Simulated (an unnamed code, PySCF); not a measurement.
Caution: the highest occupied level lies above zero, so the state may not be bound. This triplet is an excited state, 1.51 eV above the relaxed singlet at the level frozen-core CCSD(T)/aug-cc-pVDZ // PBE0-D3(BJ)/def2-TZVPD (unnamed code).

```xyz
4

N     -2.0528    -0.1399     0.2616
C     -0.9386     0.0968     0.0182
Al     0.9054     0.5692    -0.4334
F      2.0861    -0.5260     0.1189
```

Charge -1, multiplicity 3.

**Question.** Give the Mulliken and meta-Löwdin atomic charges from PBE-D3(BJ)/def2-TZVPD // PBE0-D3(BJ)/def2-TZVPD (PySCF 2.14.0).

**Answer.** 
```csv
atom,Mulliken (e),meta-Löwdin (e)
N1,-0.44,-0.32
C2,0.25,-0.16
Al3,-0.48,0.07
F4,-0.33,-0.58
```
